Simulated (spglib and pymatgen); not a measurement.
LiRh in P-6m2

```cif
data_LiRh
_chemical_formula_sum 'Li1 Rh1'
_space_group_name_H-M_alt 'P-6m2'
_space_group_IT_number 187
_space_group_name_Hall 'P -6 2'
_cell_length_a 2.65230
_cell_length_b 2.65230
_cell_length_c 4.32660
_cell_angle_alpha 90.000
_cell_angle_beta 90.000
_cell_angle_gamma 120.000
loop_
_atom_site_label
_atom_site_type_symbol
_atom_site_symmetry_multiplicity
_atom_site_Wyckoff_symbol
_atom_site_fract_x
_atom_site_fract_y
_atom_site_fract_z
_atom_site_occupancy
Li1 Li 1 b 0.00000 0.00000 0.50000 1
Rh1 Rh 1 e 0.66667 0.33333 0.00000 1
```

**Question.** How many optical modes are there at Γ, of which symmetry, and which show in IR and Raman spectra?

**Answer.** Point group -6m2, 2 atoms in the primitive cell, 6 modes. Γ = 2E' + 2A2''. Acoustic: E' + A2''. IR active: E' + A2''. Raman active: E'. Silent: none. (Labels as in phonopy's character tables, standard setting.)

Coordinates from mp-600561 of the Materials Project (computed, not measured). By spglib and pymatgen, symprec 0.01 Å.
